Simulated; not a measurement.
Spin states of [C4H5Si]+, started from a rough xTB geometry. Each multiplicity (1, 3) was relaxed separately from this start (or a copy with other small noise):

```xyz
10

C      0.5039    -0.9256    -0.5707
C     -0.6527    -1.4473    -0.2450
C     -1.1156     0.0152    -0.2567
C     -0.3623     1.0565     0.2985
Si     1.4829     0.4447     0.4044
H     -1.3083    -2.2827    -0.3211
H     -2.0757     0.1638    -0.7252
H     -0.7107     2.0028     0.2672
H      2.3073     1.1589    -0.4882
H      1.9311    -0.1861     1.6368
```

Charge 1. Energies are electronic, without zero-point terms. Only these multiplicities were tried. The multiplicity alone is fixed; the spatial state is the one that the search reached.

Q: What spin state does PBE0/def2-TZVP (unrestricted) prefer here?

A: Singlet < triplet. The singlet lies lowest; the triplet follows 8.2 kcal/mol above it.

```tsv
state	ΔE (kcal/mol)	<S²>	point group	bonding	Hessian
singlet	0.0	0.00	C1	same bonds	minimum
triplet	8.2	2.03	Cs	same bonds	minimum
```

- singlet: Bonds (Å): C1–C2 1.296, C1–Si5 1.912, C2–C3 1.489, C2–H6 1.082, C3–C4 1.364, C3–H7 1.089, C4–Si5 1.874, C4–H8 1.087 (the first ones only); angles (°): C2–C1–Si5 119.9, C1–C2–C3 91.6, C1–C2–H6 138.6, C3–C2–H6 129.2, C2–C3–C4 118.1, C2–C3–H7 117.3, C4–C3–H7 123.5, C3–C4–Si5 111.2 (the first ones only).
- triplet: Distances (Å): C1–C2 1.374, C1–Si5 1.883, C2–C3 1.421, C2–H6 1.087, C3–C4 1.393, C3–H7 1.087, C4–Si5 1.904, C4–H8 1.086 (the first ones only); angles (°): C2–C1–Si5 114.4, C1–C2–C3 112.8, C1–C2–H6 124.6, C3–C2–H6 122.5, C2–C3–C4 116.2, C2–C3–H7 121.0, C4–C3–H7 122.8, C3–C4–Si5 111.1 (the first ones only).
